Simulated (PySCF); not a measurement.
Gas-phase reaction: 3 SiH₂(NH₂)₂ ⇌ c-Si₃H₆ + 6 NH₂

Method: PySCF energies plus ideal-gas RRHO corrections (1 bar). † marks an energy on the PBE0/def2-TZVP geometry and frequencies. CCSD(T) freezes the core. Open shells (unrestricted): NH₂ (multiplicity 2); the rest are closed-shell singlets. B3LYP is the form with VWN-RPA correlation. SiH₂(NH₂)₂, c-Si₃H₆: computed as isolated molecules; such fragments, hydroxides, amides, oligomers or adducts are transient or little studied in the gas. CCSD(T) isn't extrapolated to the basis-set limit.

M06-2X/def2-TZVP† gives ΔH°(298 K) = 1884 kJ.

What do B3LYP/def2-TZVP†, PBE/def2-TZVP†, CCSD(T)/def2-TZVPP† give?

B3LYP/def2-TZVP†: 1735 kJ; PBE/def2-TZVP†: 1748 kJ; CCSD(T)/def2-TZVPP†: 1770 kJ. For scale, ΔH°(298 K) is 1884 kJ at this level, 1844 kJ at ωB97M-V/def2-TZVP†, and runs from 1289 to 2497 kJ over the 20 levels computed.
